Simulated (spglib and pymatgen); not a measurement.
**Cu$_{4}$Bi$_{7}$S$_{12}$: one structure**

The cell below is in an arbitrary setting: basis, origin, orientation and order of atoms are not standard.

```
Cu4Bi7S12
1.0
    5.94377     1.97250    14.86335
   -9.23541    -1.97250     0.00000
   15.17918     0.00000    14.86335
Bi Cu S
7 4 12
Direct
  0.38991   0.92666   0.39670
  0.65591   0.19266   0.87250
  0.81121   0.34796   0.62620
  0.76291   0.29966   0.30580
  0.23461   0.77136   0.64300
  0.52291   0.05966   0.63460
  0.28291   0.81966   0.96340
  0.42111   0.95786   0.22620
  0.00841   0.54516   0.28780
  0.62471   0.16146   0.04300
  0.03741   0.57416   0.98140
  0.42331   0.96006   0.79500
  0.60481   0.14156   0.16010
  0.44101   0.97776   0.10910
  0.88111   0.41786   0.15200
  0.16471   0.70146   0.11720
  0.62251   0.15926   0.47420
  0.85941   0.39616   0.79600
  0.14861   0.68536   0.79200
  0.15811   0.69486   0.28380
  0.89721   0.43396   0.47720
  0.18641   0.72316   0.47320
  0.88771   0.42446   0.98540
```

Question: Find the space group, the conventional cell and the occupied Wyckoff positions.

Answer: Monoclinic, point group 2/m, Pearson symbol mS46; the primitive cell holds 23 atoms. Sites, in one of the equivalent choices of origin:

Space group C2/m (No. 12); a = 18.4708 Å, b = 3.9450 Å, c = 15.2235 Å, α = 90.00°, β = 102.49°, γ = 90.00°

| atom | site | symmetry | x | y | z |
|---|---|---|---|---|---|
| Cu | 4i | m | 0.4084 | 0.0000 | 0.0102 |
| Cu | 4i | m | 0.3468 | 0.0000 | 0.3613 |
| Bi | 2c | 2/m | 0.5000 | 0.5000 | 0.5000 |
| Bi | 4i | m | 0.2621 | 0.5000 | 0.1291 |
| Bi | 4i | m | 0.0084 | 0.0000 | 0.2201 |
| Bi | 4i | m | 0.3288 | 0.0000 | 0.5888 |
| S | 4i | m | 0.3386 | 0.5000 | 0.0021 |
| S | 4i | m | 0.0255 | 0.5000 | 0.1074 |
| S | 4i | m | 0.3508 | 0.0000 | 0.2156 |
| S | 4i | m | 0.1574 | 0.0000 | 0.2831 |
| S | 4i | m | 0.0174 | 0.5000 | 0.3756 |
| S | 4i | m | 0.1604 | 0.0000 | 0.5608 |

Coordinates from mp-541149 of the Materials Project (computed, not measured). Analysis: spglib and pymatgen, 0.01 Å.
